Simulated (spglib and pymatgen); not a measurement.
Space group Pm-3m (No. 221); a = 3.2765 Å, b = 3.2765 Å, c = 3.2765 Å, α = 90.00°, β = 90.00°, γ = 90.00°

```json
[
 {"atom": "Zr", "site": "1b", "symmetry": "m-3m", "x": "0.5000", "y": "0.5000", "z": "0.5000"},
 {"atom": "Os", "site": "1a", "symmetry": "m-3m", "x": "0.0000", "y": "0.0000", "z": "0.0000"}
]
```

All Os atoms are moved by 0.15 Å along [100], the rest is kept.

Task: Which space group has the crystal after this change?

Result: Tetragonal, point group 4mm (order 8, from 48), Pearson symbol tP2. Geometry alone; nothing is said of energy. Sites in one of the equivalent settings:

Space group P4mm (No. 99); a = b = c = 3.276 Å, α = β = γ = 90.00°

```csv
atom,site,symmetry,x,y,z
Zr,1b,4mm,0.5000,0.5000,0.5000
Os,1a,4mm,0.0000,0.0000,0.0458
```

Coordinates from mp-11541 of the Materials Project (computed, not measured). By spglib and pymatgen, symprec 0.01 Å.
